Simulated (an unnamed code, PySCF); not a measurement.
C2H2 (SMILES [C]=C), singlet, at a GFN2-xTB geometry, with bond 2-1 at 1.8 times its length. Base run: CASSCF(2,3)/cc-pVDZ run with PySCF.

Input for PySCF:
```python
from pyscf import gto, scf, mcscf
import numpy

mol = gto.Mole()
mol.atom = '''
    C    -0.420411    0.048411    0.192047
    C     1.668956   -0.192183   -0.762392
    H    -0.633152    0.740701    0.994691
    H    -1.286474   -0.519653   -0.117792
'''
mol.basis = 'cc-pvdz'
mol.charge = 0
mol.spin = 0
mol.verbose = 4
mol.build()

mf = scf.RHF(mol)
mf.kernel()
mc = mcscf.CASSCF(mf, 3, 2)
mc.fix_spin_(ss=0.0)
mc.kernel()
occ = numpy.linalg.eigvalsh(mc.fcisolver.make_rdm1(mc.ci, mc.ncas, mc.nelecas))[::-1]
ss = mc.fcisolver.spin_square(mc.ci, mc.ncas, mc.nelecas)[0]
print('natural occupations', occ.round(4), ' <S^2>', round(ss, 4))
```

Programs used: unnamed code, PySCF; a row that names a program was run with it.

The base run was repeated with changes; each row names its change, and settings that it needs were set with it.

```json
[
 {"change": "base", "ΔE vs base (mEh)": "0.000", "natural occupations": "1.50 0.48 0.02", "<S^2> of the state": "0.00", "outcome": "converged"},
 {"change": "active space = 4 electrons, 4 orbitals", "ΔE vs base (mEh)": "-8.703", "natural occupations": "1.95 1.00 1.00 0.05", "<S^2> of the state": "0.00", "outcome": "converged"},
 {"change": "orbitals = fixed (CASCI); correction = SC-NEVPT2", "ΔE vs base (mEh)": "-173.9", "natural occupations": "1.00 1.00 0.00", "<S^2> of the state": "0.00", "outcome": "converged"},
 {"change": "conv_tol = 1e-5", "ΔE vs base (mEh)": "0.009", "natural occupations": "1.50 0.48 0.02", "<S^2> of the state": "0.00", "outcome": "converged"},
 {"change": "correction = SC-NEVPT2", "ΔE vs base (mEh)": "-189.3", "natural occupations": "1.50 0.48 0.02", "<S^2> of the state": "0.00", "outcome": "converged"},
 {"change": "code = unnamed; correction = SC-NEVPT2, all electrons", "ΔE vs base (mEh)": "-256.2", "natural occupations": "-", "<S^2> of the state": "-", "outcome": "converged"},
 {"change": "active space = 2 electrons, 4 orbitals", "ΔE vs base (mEh)": "-1.820", "natural occupations": "1.55 0.43 0.02 0.00", "<S^2> of the state": "0.00", "outcome": "converged"},
 {"change": "code = unnamed", "ΔE vs base (mEh)": "-6.081", "natural occupations": "-", "<S^2> of the state": "-", "outcome": "converged"},
 {"change": "active space = 8 electrons, 8 orbitals", "ΔE vs base (mEh)": "-", "natural occupations": "-", "<S^2> of the state": "-", "outcome": "not converged"},
 {"change": "orbitals = fixed (CASCI)", "ΔE vs base (mEh)": "25.600", "natural occupations": "1.00 1.00 0.00", "<S^2> of the state": "0.00", "outcome": "converged"},
 {"change": "start = MP2 natural orbitals", "ΔE vs base (mEh)": "-0.046", "natural occupations": "1.93 0.04 0.02", "<S^2> of the state": "0.00", "outcome": "converged"}
]
```

Active orbitals are taken around the Fermi level unless the row says otherwise; CASSCF can end in different local minima, and two programs can end on different orbitals. State-averaged rows give the lowest state.
